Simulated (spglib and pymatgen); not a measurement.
## CrOF structure problem

The cell below is in an arbitrary setting: basis, origin, orientation and order of atoms are not standard.

```xyz
6
Lattice="2.9967 0.0000 0.0000 2.9967 3.8852 5.6788 -2.9967 -3.8852 0.0000" Properties=species:S:1:pos:R:3 pbc="T T T"
Cr     0.8710    -0.8553     0.6469
Cr     2.3694     1.0873     4.6060
F     -0.6273    -0.8553     1.8867
F      0.8710     1.0873     3.3662
O     -2.1257    -2.7979     0.2413
O      2.3694     3.0299     5.0116
```

Question: Reduce this cell to its standard setting and name the space group.

Answer: Orthorhombic, point group mmm, Pearson symbol oP6; the primitive cell holds 6 atoms. Sites, in one of the equivalent choices of origin:

Space group Pmmn, origin choice 1 (No. 59); a = 2.9967 Å, b = 3.8852 Å, c = 5.6788 Å, α = β = γ = 90.00°

```
atom  site  symmetry       x       y       z
----  ----  --------  ------  ------  ------
Cr      2a       mm2  0.0000  0.0000  0.8486
O       2b       mm2  0.5000  0.0000  0.0800
F       2b       mm2  0.0000  0.5000  0.3697
```

Structure: Materials Project mp-752944, relaxed with DFT. (spglib and pymatgen; tolerance 0.01 Å.)
